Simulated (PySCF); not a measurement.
Gas-phase reaction: 2 CCl₂ + 3 CH₃Cl → C₂H₃Cl + 3 CH₂Cl₂

Energies from PySCF (xtb for GFN2), thermal terms from the rigid-rotor harmonic-oscillator model, ideal gas at 1 bar. † marks an energy on the PBE0/def2-TZVP geometry and frequencies; other levels use their own. CCSD(T) freezes the core. 6-31G* has spherical d functions here. All species are closed-shell singlets. B3LYP is the form with VWN-RPA correlation. CCSD(T) isn't extrapolated to the basis-set limit; its ΔH°(298 K) is -477.6 kJ in def2-SVP and -464.2 kJ in def2-TZVPP. The harmonic model lacks anharmonicity and excited electronic states, which grow with temperature; levels with a mode under 35 cm⁻¹ are left out. Warning, large T1 diagnostic: CCl₂ (CCSD(T)/def2-SVP†).

ΔH° and ΔS° at 298 K: B3LYP/6-31G* -464 kJ, -160 J/K; B3LYP/def2-TZVP† -447 kJ, -158 J/K; BLYP/def2-TZVP† -411 kJ, -158 J/K; CCSD(T)/def2-SVP† -478 kJ, -158 J/K; GFN2-xTB -392 kJ, -152 J/K.

Q: With the heat capacities included, give log10 K (1 bar) at 1200, 1400, 1800, 2000, 2500 K from B3LYP/6-31G*, B3LYP/def2-TZVP†, BLYP/def2-TZVP†, CCSD(T)/def2-SVP†, GFN2-xTB.

A: 
```
T (K)  B3LYP/6-31G*  B3LYP/def2-TZVP†  BLYP/def2-TZVP†  CCSD(T)/def2-SVP†  GFN2-xTB
-----  ------------  ----------------  ---------------  -----------------  --------
1200           12.0              11.3              9.7               12.6       9.4
1400            9.1               8.5              7.2                9.7       7.0
1800            5.4               4.9              3.9                5.8       3.9
2000            4.1               3.7              2.7                4.5       2.9
2500            1.8               1.5              0.7                2.1       1.0
```
